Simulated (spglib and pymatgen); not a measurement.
## Sr₃(SnAs₂)₂ in P2₁/c

Space group P2₁/c (No. 14); a = 7.7648 Å, b = 19.3222 Å, c = 7.7635 Å, α = 90.00°, β = 111.98°, γ = 90.00°

```tsv
atom	site	symmetry	x	y	z
Sr	4e	1	0.2114	0.8177	0.0096
Sr	4e	1	0.2586	0.5601	0.0109
Sr	4e	1	0.2631	0.0616	0.0050
Sn	4e	1	0.2077	0.3774	0.0283
Sn	4e	1	0.3214	0.2436	0.4101
As	4e	1	0.0038	0.5548	0.2582
As	4e	1	0.0249	0.3172	0.2220
As	4e	1	0.5081	0.4365	0.2524
As	4e	1	0.5251	0.1951	0.2273
```

Question: How many optical modes are there at Γ, of which symmetry, and which show in IR and Raman spectra?

Answer: Point group 2/m, 36 atoms in the primitive cell, 108 modes. Γ = 27Ag + 27Bg + 27Au + 27Bu. Acoustic: Au + 2Bu. IR active: 26Au + 25Bu. Raman active: 27Ag + 27Bg. Silent: none. (Labels as in phonopy's character tables, standard setting.)

Question: Can this crystal be polar, piezoelectric or chiral, and how many independent tensor components has it?

Answer: 
| Item | Value |
|---|---|
| Point group | 2/m |
| Centre of inversion | yes |
| Chiral (Sohncke) group | no |
| Spontaneous polarisation | forbidden |
| Dielectric tensor | 4 independent; non-zero ε11, ε22, ε33, ε13 |
| Piezoelectric tensor | all zero |
| Elastic tensor | 13 independent; non-zero C11, C12, C13, C15, C22, C23, C25, C33, C35, C44, C46, C55, C66 |

(Cartesian frame: b along y, a along x; Voigt indices.)

The structure is the DFT-relaxed one (GGA, GGA+U or r2SCAN) of Materials Project entry mp-1195093. (spglib and pymatgen; tolerance 0.01 Å.)
